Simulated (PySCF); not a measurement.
SMILES O[SiH2]Cl (H3ClOSi), singlet (PBE0/def2-SVP optimised geometry):

```
6

O      0.977    -0.629     0.000
Si    -0.675    -0.629     0.000
Cl    -1.426     1.300     0.000
H      1.426    -0.251    -0.762
H     -1.233    -1.291    -1.211
H     -1.089    -1.300     1.253
```

Level of theory: PySCF with PBE0/def2-TZVP.

Problem. What are the frontier orbital energies and the dipole moment?

Solution. HOMO-2 -9.71 eV, HOMO-1 -9.30 eV, HOMO -8.90 eV, LUMO 0.12 eV, LUMO+1 0.67 eV; dipole moment 1.48 D.

Meta-Löwdin charges at PBE0/def2-TZVP: O1 -0.74, Si2 0.91, Cl3 -0.31, H4 0.36, H5 -0.12, H6 -0.10.
